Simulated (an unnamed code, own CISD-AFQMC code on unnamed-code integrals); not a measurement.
CHCl, SMILES `[CH]Cl` (triplet; the order of the spin states depends on the level) (charge 0, multiplicity 3). This triplet lies 0.28 eV above the relaxed singlet at the level composite: frozen-core CCSD(T) with HF/cc-pV5Z and the correlation energy extrapolated as X^-3 from cc-pVQZ and cc-pV5Z, plus CCSDT(Q) minus CCSD(T) in cc-pVTZ // PBE0-D3(BJ)/def2-TZVP (unnamed code); other levels give the other order.

Z-matrix (Å, degrees):
```
C
H 1 1.0833
Cl 1 1.6460 2 127.33
```
Charge 0, spin multiplicity 3.

Frozen-core energies in cc-pVTZ from the unnamed code at a geometry from PBE0-D3(BJ)/def2-TZVP; the HF reference has <S^2> = 2.02 and the T1 diagnostic is 0.021.

```csv
level,energy (Ha)
HF,-497.87772
MP2,-498.17580
CCSD,-498.20577
CCSD(T),-498.21916
```

### Question
Estimate the energies of CCSDT, phaseless AFQMC, CISD trial (own CISD-AFQMC code on the unnamed code integrals; ±0.27 mHa) and CCSDT(Q), and give each level's difference from CCSDT(Q).

### Answer

| level | energy (Ha) | difference from CCSDT(Q) (mHa) |
|---|---|---|
| MP2 | -498.17580 | 45.02 |
| CCSD | -498.20577 | 15.05 |
| CCSD(T) | -498.21916 | 1.67 |
| CCSDT | -498.22020 | 0.62 |
| phaseless AFQMC, CISD trial (own CISD-AFQMC code on the unnamed code integrals; ±0.27 mHa) | -498.22070 | 0.12 |
| CCSDT(Q) | -498.22082 | 0.00 |
